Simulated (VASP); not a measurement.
# LaBi2ClO4: the band gap up a ladder of functionals, part 3 of 5

Aim: the band gap of LaBi2ClO4 at many levels of theory on one cell, with the cost of each. The start is a computed cell from the Materials Project.

VASP 6.6.1, plane waves and PAW; the level of theory is named at each step.

So far, least gap on mesh and path (eV): step 2 (bands, level LDA, k 4×4×2) 1.19; step 3 (bands, level PBEsol, k 4×4×2) 1.23; step 4 (bands, level r2SCAN, k 4×4×2) 1.70.

### 5. Bands with TB-mBJ, k 4×4×2

This step: TB-mBJ; plane waves and PAW (La, Bi_d, Cl, O) (VASP 6.6.1).

TB-mBJ is a local potential fitted to gaps: it costs far less than a hybrid but gives no energy.

INCAR reads:

```
SYSTEM = LaBi2ClO4
PREC = Accurate
ENCUT = 520
EDIFF = 1E-06
NELM = 150
ISMEAR = 0
SIGMA = 0.02
LREAL = .FALSE.
ALGO = Normal
METAGGA = MBJ
LASPH = .TRUE.
NBANDS = 56
LORBIT = 11
LWAVE = .FALSE.
LCHARG = .FALSE.
KPAR = 4
NCORE = 2
```

POSCAR reads:

```
LaBi2ClO4
1.0
    3.9888970000      0.0000000000      0.0000000000
    0.0000000000      3.9888970000      0.0000000000
    0.0000000000      0.0000000000      9.3331850000
La Bi Cl O
1 2 1 4
Direct
    0.0000000000      0.0000000000      0.0000000000
    0.5000000000      0.5000000000      0.2783770000
    0.5000000000      0.5000000000      0.7216230000
    0.0000000000      0.0000000000      0.5000000000
    0.0000000000      0.5000000000      0.1616560000
    0.0000000000      0.5000000000      0.8383440000
    0.5000000000      0.0000000000      0.1616560000
    0.5000000000      0.0000000000      0.8383440000
```

KPOINTS reads:

```
Automatic mesh
0
Gamma
4 4 2
0 0 0
```

KPOINTS_OPT reads:

```
Line mode
12
Line-mode
Reciprocal
  0.00000000   0.00000000   0.00000000 GAMMA
  0.00000000   0.50000000   0.00000000 X

  0.00000000   0.50000000   0.00000000 X
  0.50000000   0.50000000   0.00000000 M

  0.50000000   0.50000000   0.00000000 M
  0.00000000   0.00000000   0.00000000 GAMMA

  0.00000000   0.00000000   0.00000000 GAMMA
  0.00000000   0.00000000   0.50000000 Z

  0.00000000   0.00000000   0.50000000 Z
  0.00000000   0.50000000   0.50000000 R

  0.00000000   0.50000000   0.50000000 R
  0.50000000   0.50000000   0.50000000 A

  0.50000000   0.50000000   0.50000000 A
  0.00000000   0.00000000   0.50000000 Z

  0.00000000   0.50000000   0.00000000 X
  0.00000000   0.50000000   0.50000000 R

  0.50000000   0.50000000   0.00000000 M
  0.50000000   0.50000000   0.50000000 A
```

PAW data sets: La, Bi_d, Cl and O (PBE family, release 64).

Launch:

```bash
$ mpirun -np 8 vasp_std
```

Log:

```text
[... set-up lines as in an earlier step ...]
 entering main loop
       N       E                     dE             d eps       ncg     rms          rms(c)
DAV:   1     0.373841967332E+04    0.37384E+04   -0.31889E+04  1592   0.185E+03
DAV:   2     0.300062393489E+04   -0.73780E+03   -0.66762E+03  1432   0.500E+02
DAV:   3     0.284076522039E+04   -0.15986E+03   -0.15147E+03  1512   0.203E+02
DAV:   4     0.282641822845E+04   -0.14347E+02   -0.13975E+02  1832   0.614E+01
[...]
DAV:   8     0.283183339552E+04    0.15168E+02   -0.13297E+02  2192   0.603E+01    0.180E+01
DAV:   9     0.282971775108E+04   -0.21156E+01   -0.22114E+01  2176   0.219E+01    0.165E+01
DAV:  10     0.283415743890E+04    0.44397E+01   -0.31124E+00  2160   0.863E+00    0.143E+01
[... 130 further cycles ...]
DAV: 141     0.852487351676E+03   -0.19917E+04   -0.12305E+04  2104   0.112E+03    0.908E+02
DAV: 142     0.281611379649E+04    0.19636E+04   -0.26872E+03  2208   0.209E+02    0.339E+01
DAV: 143     0.281521267225E+04   -0.90112E+00   -0.14137E+03  2016   0.113E+02    0.645E+01
DAV: 144     0.286067005116E+04    0.45457E+02   -0.53917E+02  2152   0.169E+02    0.458E+01
[...]
DAV: 148     0.284107119687E+04    0.64978E+02   -0.74162E+02  2024   0.200E+02    0.808E+01
DAV: 149     0.281429971410E+04   -0.26771E+02   -0.26069E+03  2232   0.240E+02    0.517E+01
DAV: 150     0.286063480128E+04    0.46335E+02   -0.73496E+02  2376   0.450E+02
 -----------------------------------------------------------------------------
|                                                                             |
|           W    W    AA    RRRRR   N    N  II  N    N   GGGG   !!!           |
|           W    W   A  A   R    R  NN   N  II  NN   N  G    G  !!!           |
|           W    W  A    A  R    R  N N  N  II  N N  N  G       !!!           |
|           W WW W  AAAAAA  RRRRR   N  N N  II  N  N N  G  GGG   !            |
|           WW  WW  A    A  R   R   N   NN  II  N   NN  G    G                |
|           W    W  A    A  R    R  N    N  II  N    N   GGGG   !!!           |
|                                                                             |
|     The electronic self-consistency was not achieved in the given           |
|     number of steps (NELM). The forces and other quantities evaluated       |
|     might not be reliable so examine the results carefully. If you find     |
|     spurious results, we suggest increasing NELM, if you were close to      |
|     convergence or switching to a different ALGO or adjusting the           |
|     density mixing parameters otherwise.                                    |
|                                                                             |
 -----------------------------------------------------------------------------

   1 F= 0.28606348E+04 E0= 0.28606366E+04  d E =-.361086E-02
 Start KPOINTS_OPT (optional k-point list driver)
k-point batch [1-12\108]
       N       E                     dE             ncg
DAV:   1     0.162694683953E+05    0.55466E+04     2248
DAV:   2     0.217045167107E+04   -0.14099E+05     2288
DAV:   3    -0.719843410421E+03   -0.28903E+04     2368
DAV:   4    -0.108549859219E+04   -0.36566E+03     2672
[...]
DAV:  29    -0.149318423488E+04   -0.26915E-05     1536
DAV:  30    -0.149318423614E+04   -0.12526E-05     1512
DAV:  31    -0.149318423653E+04   -0.39823E-06     1336
[...]
k-point batch [97-108\108]
       N       E                     dE             ncg
DAV:   1     0.160861412419E+05   -0.14427E+05     2232
DAV:   2     0.205841215222E+04   -0.14028E+05     2304
DAV:   3    -0.749382682592E+03   -0.28078E+04     2360
DAV:   4    -0.110509000634E+04   -0.35571E+03     2576
[...]
DAV:  28    -0.149394235212E+04   -0.45263E-05     1536
DAV:  29    -0.149394235414E+04   -0.20231E-05     1536
DAV:  30    -0.149394235481E+04   -0.67301E-06     1392
```

Elapsed: 4 min, on 8 MPI ranks of Intel Xeon 6975P-C (Granite Rapids), shared host; peak memory 2.2 GiB.

From OUTCAR (step 5):

```text
 k-point     1 :       0.0000    0.0000    0.0000
  band No.  band energies     occupation
    ...
     33       9.5628      2.00000
     34      16.0773      2.00000
     35      18.6563      2.00000
     36      18.7217      1.99999
     37      18.7383      1.99879
     38      20.3221      0.00000
     39      20.7223      0.00000
     40      20.8476      0.00000
     41      21.1402      0.00000
     42      21.5615      0.00000
    ...

  Total      194.2822615    194.2822615    174.5580785      0.0000000      0.0000000      0.0000000
  in kB     2096.0817357   2096.0817357   1883.2805284      0.0000000      0.0000000      0.0000000
  external PRESSURE =    2025.1479999 kB  Pullay stress =       0.0000000 kB

 POSITION                                       TOTAL-FORCE (eV/Angst)
 -----------------------------------------------------------------------------------
      0.00000      0.00000      0.00000         0.000000     -0.000000      0.000000
      1.99445      1.99445      2.59814         0.000000      0.000000    -11.010139
      1.99445      1.99445      6.73504        -0.000000     -0.000000     11.010139
      0.00000      0.00000      4.66659         0.000000     -0.000000      0.000000
      0.00000      1.99445      1.50877         0.000000     -0.000000      6.601915
      0.00000      1.99445      7.82442         0.000000      0.000000     -6.601915
      1.99445      0.00000      1.50877         0.000000     -0.000000      6.601915
      1.99445      0.00000      7.82442        -0.000000     -0.000000     -6.601915
 -----------------------------------------------------------------------------------
    total drift:                                0.000000     -0.000000     -0.000000

  FREE ENERGIE OF THE ION-ELECTRON SYSTEM (eV)
  ---------------------------------------------------
  free  energy   TOTEN  =      2860.6348012815 eV

  energy  without entropy=     2860.6384121370  energy(sigma->0) =     2860.63660671

[... 8 parts as in an earlier step ...]

[... 11 further parts left out ...]
[key lines of the parts left out:]
E-fermi :  18.7841
```

EDIFF was not reached within NELM cycles, so the run counts as unconverged.

### 6. Bands with SCAN, k 4×4×2

This step: SCAN; plane waves and PAW (La, Bi_d, Cl, O) (VASP 6.6.1).

SCAN adds the kinetic-energy density; it is numerically more delicate than r2SCAN.

Changes to INCAR since step 5:

```diff
@@ -4,3 +4,3 @@
 EDIFF = 1E-06
-NELM = 150
+NELM = 100
 ISMEAR = 0
@@ -9,3 +9,3 @@
 ALGO = Normal
-METAGGA = MBJ
+METAGGA = SCAN
 LASPH = .TRUE.
```

POSCAR is that of step 5.

KPOINTS is that of step 5.

KPOINTS_OPT is that of step 5.

Launch:

```bash
$ mpirun -np 8 vasp_std
```

Log:

```text
[... set-up lines as in an earlier step ...]
 entering main loop
       N       E                     dE             d eps       ncg     rms          rms(c)
DAV:   1     0.695303235535E+03    0.69530E+03   -0.32673E+04  1608   0.180E+03
DAV:   2    -0.954515489013E+02   -0.79075E+03   -0.69650E+03  1448   0.471E+02
DAV:   3    -0.266798836494E+03   -0.17135E+03   -0.16279E+03  1560   0.211E+02
DAV:   4    -0.279955270579E+03   -0.13156E+02   -0.12954E+02  1872   0.618E+01
[...]
DAV:  17    -0.249824904403E+03    0.26069E-05   -0.56605E-07   984   0.449E-03    0.865E-04
DAV:  18    -0.249824903335E+03    0.10685E-05   -0.28025E-07   936   0.397E-03    0.284E-04
DAV:  19    -0.249824903224E+03    0.11145E-06   -0.13053E-07   928   0.260E-03
   1 F= -.24982490E+03 E0= -.24982490E+03  d E =-.187156E-50
 Start KPOINTS_OPT (optional k-point list driver)
k-point batch [1-12\108]
       N       E                     dE             ncg
DAV:   1     0.529489839159E+04   -0.54279E+04     1576
DAV:   2    -0.421725728213E+04   -0.95122E+04     1384
DAV:   3    -0.631623324074E+04   -0.20990E+04     1568
DAV:   4    -0.647953786202E+04   -0.16330E+03     1936
[...]
DAV:   9    -0.648867440381E+04   -0.27660E-04     2288
DAV:  10    -0.648867440589E+04   -0.20754E-05     1264
DAV:  11    -0.648867440601E+04   -0.12134E-06      968
[...]
k-point batch [97-108\108]
       N       E                     dE             ncg
DAV:   1     0.487485169583E+04   -0.25638E+05     1584
DAV:   2    -0.443577488518E+04   -0.93106E+04     1416
DAV:   3    -0.637549665075E+04   -0.19397E+04     1624
DAV:   4    -0.651253763080E+04   -0.13704E+03     1928
[...]
DAV:   9    -0.652132509486E+04   -0.40371E-04     2440
DAV:  10    -0.652132509613E+04   -0.12688E-05     1304
DAV:  11    -0.652132509626E+04   -0.12528E-06      960
```

The job ended after 2.1 min (8 MPI ranks; peak memory 2.1 GiB).

OUTCAR, selected parts (step 6):

```text
  Total       -2.9507437     -2.9507437     -2.5659899      0.0000000      0.0000000      0.0000000
  in kB      -31.8351245    -31.8351245    -27.6840743      0.0000000      0.0000000      0.0000000
  external PRESSURE =     -30.4514411 kB  Pullay stress =       0.0000000 kB

 POSITION                                       TOTAL-FORCE (eV/Angst)
 -----------------------------------------------------------------------------------
      0.00000      0.00000      0.00000        -0.000000     -0.000000      0.000000
      1.99445      1.99445      2.59814        -0.000000     -0.000000     -0.239504
      1.99445      1.99445      6.73504        -0.000000      0.000000      0.239504
      0.00000      0.00000      4.66659        -0.000000     -0.000000      0.000000
      0.00000      1.99445      1.50877        -0.000000      0.000000      0.161378
      0.00000      1.99445      7.82442        -0.000000     -0.000000     -0.161378
      1.99445      0.00000      1.50877         0.000000     -0.000000      0.161378
      1.99445      0.00000      7.82442        -0.000000     -0.000000     -0.161378
 -----------------------------------------------------------------------------------
    total drift:                                0.000000      0.000000     -0.000000

  FREE ENERGIE OF THE ION-ELECTRON SYSTEM (eV)
  ---------------------------------------------------
  free  energy   TOTEN  =      -249.8249032235 eV

  energy  without entropy=     -249.8249032235  energy(sigma->0) =     -249.82490322

[... 2 parts as in an earlier step ...]

[... 1 further part left out ...]
[key lines of the parts left out:]
E-fermi :   4.4335
```

At this level the cell is under a tension of 3.0 GPa, so at these settings it is away from equilibrium.

The electronic bands at the labelled points (eV, zero at the valence-band top; v1 is the highest filled band, c1 the lowest empty one):

| point | v4 | v3 | v2 | v1 | c1 | c2 | c3 | c4 |
| --- | --- | --- | --- | --- | --- | --- | --- | --- |
| Γ | -0.96 | -0.43 | -0.43 | -0.36 | 1.57 | 3.81 | 5.98 | 5.98 |
| 0.45 of the way | -0.83 | -0.60 | -0.56 | -0.18 | 2.93 | 4.10 | 4.80 | 5.90 |
| X | -0.78 | -0.60 | -0.29 | -0.22 | 3.65 | 4.75 | 5.49 | 5.52 |
| 0.45 of the way | -0.96 | -0.75 | -0.64 | -0.46 | 4.37 | 4.46 | 5.05 | 5.09 |
| M | -0.64 | -0.55 | -0.46 | -0.24 | 4.30 | 4.35 | 4.35 | 5.29 |
| 0.45 of the way | -0.78 | -0.59 | -0.50 | -0.29 | 3.50 | 4.84 | 4.91 | 5.25 |
| Γ | -0.96 | -0.43 | -0.43 | -0.36 | 1.57 | 3.81 | 5.98 | 5.98 |
| 0.55 of the way | -0.97 | -0.44 | -0.44 | -0.44 | 1.75 | 3.54 | 5.94 | 5.94 |
| Z | -0.97 | -0.51 | -0.44 | -0.44 | 1.91 | 3.31 | 5.92 | 5.92 |
| 0.45 of the way | -0.80 | -0.63 | -0.60 | -0.23 | 3.33 | 3.44 | 5.15 | 5.87 |
| R | -0.85 | -0.61 | -0.50 | 0.00 | 4.21 | 4.92 | 5.03 | 5.12 |
| 0.45 of the way | -0.90 | -0.78 | -0.68 | -0.44 | 4.63 | 4.65 | 4.68 | 4.68 |
| A | -0.64 | -0.55 | -0.46 | -0.24 | 4.40 | 4.40 | 5.03 | 5.22 |
| 0.45 of the way | -1.07 | -0.59 | -0.48 | -0.30 | 3.95 | 4.10 | 4.90 | 5.16 |
| Z | -0.97 | -0.51 | -0.44 | -0.44 | 1.91 | 3.31 | 5.92 | 5.92 |
| jump to X | -0.78 | -0.60 | -0.29 | -0.22 | 3.65 | 4.75 | 5.49 | 5.52 |
| 0.55 of the way | -0.82 | -0.61 | -0.45 | -0.06 | 3.91 | 4.85 | 5.24 | 5.36 |
| R | -0.85 | -0.61 | -0.50 | 0.00 | 4.21 | 4.92 | 5.03 | 5.12 |
| jump to M | -0.64 | -0.55 | -0.46 | -0.24 | 4.30 | 4.35 | 4.35 | 5.29 |
| 0.55 of the way | -0.64 | -0.55 | -0.46 | -0.24 | 4.38 | 4.38 | 4.61 | 5.25 |
| A | -0.64 | -0.55 | -0.46 | -0.24 | 4.40 | 4.40 | 5.03 | 5.22 |

Of the projections kept (La, Bi, Cl, O), the largest for each band there; the rest of the weight can lie on other orbitals:

| point | v4 | v3 | v2 | v1 | c1 | c2 | c3 | c4 |
| --- | --- | --- | --- | --- | --- | --- | --- | --- |
| Γ | O 0.92 | O 0.91 | O 0.91 | O 0.82 | Bi 0.83 | Bi 0.83 | Bi 0.73 | Bi 0.73 |
| X | O 0.71 | O 0.90 | O 0.74 | O 0.49 | Bi 0.56 | Bi 0.43 | Bi 0.65 | Bi 0.44 |
| M | O 0.96 | O 0.96 | O 0.91 | O 0.92 | La 0.56 | Bi 0.57 | Bi 0.57 | Bi 0.54 |
| Γ | O 0.92 | O 0.91 | O 0.91 | O 0.82 | Bi 0.83 | Bi 0.83 | Bi 0.73 | Bi 0.73 |
| Z | O 0.92 | O 0.83 | O 0.92 | O 0.92 | Bi 0.86 | Bi 0.75 | La 0.48 | La 0.48 |
| R | O 0.89 | O 0.90 | O 0.75 | O 0.52 | Bi 0.45 | Bi 0.54 | Bi 0.51 | O 0.41 |

The gap is 1.57 eV, indirect, from R to Γ. Against LDA that is +0.38 eV; this run took 3.1 times the core time.

### 7. Bands with AM05, k 4×4×2

This step: AM05; plane waves and PAW (La, Bi_d, Cl, O) (VASP 6.6.1).

AM05 is built from the electron gas and the surface model, and does well on lattice constants.

Changes to INCAR since step 6:

```diff
@@ -9,5 +9,5 @@
 ALGO = Normal
-METAGGA = SCAN
+GGA = AM
+NBANDS = 56
 LASPH = .TRUE.
-NBANDS = 56
 LORBIT = 11
```

POSCAR is that of step 6.

KPOINTS is that of step 6.

KPOINTS_OPT is that of step 6.

Launch:

```bash
$ mpirun -np 8 vasp_std
```

Log:

```text
[... set-up lines as in an earlier step ...]
 entering main loop
       N       E                     dE             d eps       ncg     rms          rms(c)
DAV:   1     0.883000518071E+03    0.88300E+03   -0.31928E+04  1600   0.177E+03
DAV:   2     0.122797349892E+03   -0.76020E+03   -0.67204E+03  1416   0.466E+02
DAV:   3    -0.458942748242E+02   -0.16869E+03   -0.15900E+03  1528   0.205E+02
DAV:   4    -0.597637103485E+02   -0.13869E+02   -0.13610E+02  1840   0.617E+01
[...]
DAV:  15    -0.512309484072E+02   -0.12428E-04   -0.53812E-05  2016   0.245E-02    0.959E-03
DAV:  16    -0.512309510055E+02   -0.25984E-05   -0.23826E-05  2184   0.165E-02    0.342E-03
DAV:  17    -0.512309516380E+02   -0.63244E-06   -0.24303E-06  1640   0.514E-03
   1 F= -.51230952E+02 E0= -.51230952E+02  d E =-.362543E-12
 Start KPOINTS_OPT (optional k-point list driver)
k-point batch [1-12\108]
       N       E                     dE             ncg
DAV:   1     0.535361463752E+04   -0.53692E+04     1584
DAV:   2    -0.371176627753E+04   -0.90654E+04     1376
DAV:   3    -0.574239689223E+04   -0.20306E+04     1576
DAV:   4    -0.590885986668E+04   -0.16646E+03     1888
[...]
DAV:   8    -0.591914923502E+04   -0.41021E-03     2104
DAV:   9    -0.591914926142E+04   -0.26401E-04     2280
DAV:  10    -0.591914926214E+04   -0.71772E-06     1168
[...]
k-point batch [97-108\108]
       N       E                     dE             ncg
DAV:   1     0.498181858138E+04   -0.25532E+05     1584
DAV:   2    -0.390245206083E+04   -0.88843E+04     1416
DAV:   3    -0.580209864927E+04   -0.18996E+04     1624
DAV:   4    -0.594229735708E+04   -0.14020E+03     1904
[...]
DAV:   9    -0.595103542547E+04   -0.38937E-04     2368
DAV:  10    -0.595103542675E+04   -0.12730E-05     1272
DAV:  11    -0.595103542690E+04   -0.15386E-06      960
```

Elapsed: 46 s, on 8 MPI ranks; peak memory 2.1 GiB.

OUTCAR, selected parts (step 7):

```text
  Total       -3.3695251     -3.3695251     -2.8767702      0.0000000      0.0000000      0.0000000
  in kB      -36.3532927    -36.3532927    -31.0370354      0.0000000      0.0000000      0.0000000
  external PRESSURE =     -34.5812070 kB  Pullay stress =       0.0000000 kB

 POSITION                                       TOTAL-FORCE (eV/Angst)
 -----------------------------------------------------------------------------------
      0.00000      0.00000      0.00000        -0.000000     -0.000000      0.000000
      1.99445      1.99445      2.59814         0.000000     -0.000000     -0.358483
      1.99445      1.99445      6.73504        -0.000000      0.000000      0.358483
      0.00000      0.00000      4.66659        -0.000000     -0.000000      0.000000
      0.00000      1.99445      1.50877        -0.000000     -0.000000      0.107930
      0.00000      1.99445      7.82442        -0.000000     -0.000000     -0.107930
      1.99445      0.00000      1.50877        -0.000000     -0.000000      0.107930
      1.99445      0.00000      7.82442        -0.000000     -0.000000     -0.107930
 -----------------------------------------------------------------------------------
    total drift:                                0.000000      0.000000     -0.000000

  FREE ENERGIE OF THE ION-ELECTRON SYSTEM (eV)
  ---------------------------------------------------
  free  energy   TOTEN  =       -51.2309516380 eV

  energy  without entropy=      -51.2309516380  energy(sigma->0) =      -51.23095164

[... 2 parts as in an earlier step ...]

[... 1 further part left out ...]
[key lines of the parts left out:]
E-fermi :   4.5761
```

At this level the cell is under a tension of 3.5 GPa, so at these settings it is away from equilibrium.

The electronic bands at the labelled points (eV, zero at the valence-band top; v1 is the highest filled band, c1 the lowest empty one):

```csv
point,v4,v3,v2,v1,c1,c2,c3,c4
Γ,-0.89,-0.35,-0.34,-0.34,1.30,3.49,5.50,5.50
0.45 of the way,-0.75,-0.51,-0.51,-0.17,2.68,3.78,4.48,5.46
X,-0.68,-0.50,-0.29,-0.22,3.35,4.43,5.17,5.18
0.45 of the way,-0.93,-0.75,-0.54,-0.36,4.08,4.16,4.74,4.78
M,-0.62,-0.53,-0.36,-0.14,4.02,4.07,4.07,4.99
0.45 of the way,-0.75,-0.52,-0.47,-0.19,3.26,4.50,4.60,4.93
Γ,-0.89,-0.35,-0.34,-0.34,1.30,3.49,5.50,5.50
0.55 of the way,-0.90,-0.42,-0.34,-0.34,1.46,3.26,5.46,5.46
Z,-0.90,-0.48,-0.35,-0.35,1.59,3.07,5.44,5.44
0.45 of the way,-0.72,-0.56,-0.53,-0.21,3.02,3.19,4.81,5.43
R,-0.75,-0.51,-0.48,0.00,3.90,4.64,4.69,4.75
0.45 of the way,-0.86,-0.77,-0.58,-0.34,4.36,4.37,4.37,4.38
A,-0.62,-0.53,-0.36,-0.14,4.14,4.14,4.78,4.89
0.45 of the way,-0.97,-0.52,-0.46,-0.20,3.66,3.87,4.60,4.77
Z,-0.90,-0.48,-0.35,-0.35,1.59,3.07,5.44,5.44
jump to X,-0.68,-0.50,-0.29,-0.22,3.35,4.43,5.17,5.18
0.55 of the way,-0.72,-0.51,-0.43,-0.06,3.61,4.52,4.92,4.97
R,-0.75,-0.51,-0.48,0.00,3.90,4.64,4.69,4.75
jump to M,-0.62,-0.53,-0.36,-0.14,4.02,4.07,4.07,4.99
0.55 of the way,-0.62,-0.53,-0.36,-0.14,4.11,4.11,4.32,4.95
A,-0.62,-0.53,-0.36,-0.14,4.14,4.14,4.78,4.89
```

Of the projections kept (La, Bi, Cl, O), the largest for each band there; the rest of the weight can lie on other orbitals:

| point | v4 | v3 | v2 | v1 | c1 | c2 | c3 | c4 |
| --- | --- | --- | --- | --- | --- | --- | --- | --- |
| Γ | O 0.91 | O 0.82 | O 0.90 | O 0.90 | Bi 0.83 | Bi 0.82 | La 0.91 | La 0.91 |
| X | O 0.68 | O 0.89 | O 0.75 | O 0.50 | Bi 0.54 | Bi 0.41 | Bi 0.36 | Bi 0.62 |
| M | O 0.96 | O 0.96 | O 0.91 | O 0.91 | La 0.55 | Bi 0.55 | Bi 0.55 | Bi 0.48 |
| Γ | O 0.91 | O 0.82 | O 0.90 | O 0.90 | Bi 0.83 | Bi 0.82 | La 0.91 | La 0.91 |
| Z | O 0.91 | O 0.83 | O 0.92 | O 0.92 | Bi 0.85 | Bi 0.74 | La 0.80 | La 0.80 |
| R | O 0.88 | O 0.89 | O 0.76 | O 0.52 | Bi 0.42 | Bi 0.52 | Bi 0.50 | O 0.37 |

The gap is 1.30 eV, indirect, from R to Γ. Against LDA that is +0.12 eV; the cost is about the same.

[end of part 3 of 5]

[Lines on the potential files, build, host, timing and source positions are cut from VASP's logs without a mark.]

[Logs are printed without paths, hosts, clocks, repeated set-up lines and the standing remarks that a program may print on its own settings, such as how far it seeks lower states.]

[Hosts, paths, dates, database ids (printed as entryN), source tags and the programs' standing remarks are cut or masked in the printed files.]

[A measured line is paired with the nearest computed mode of its activity, which favours agreement.]

[In band tables of VASP the shares of atoms and orbitals are scaled to a sum of 1 inside the atoms' spheres.]
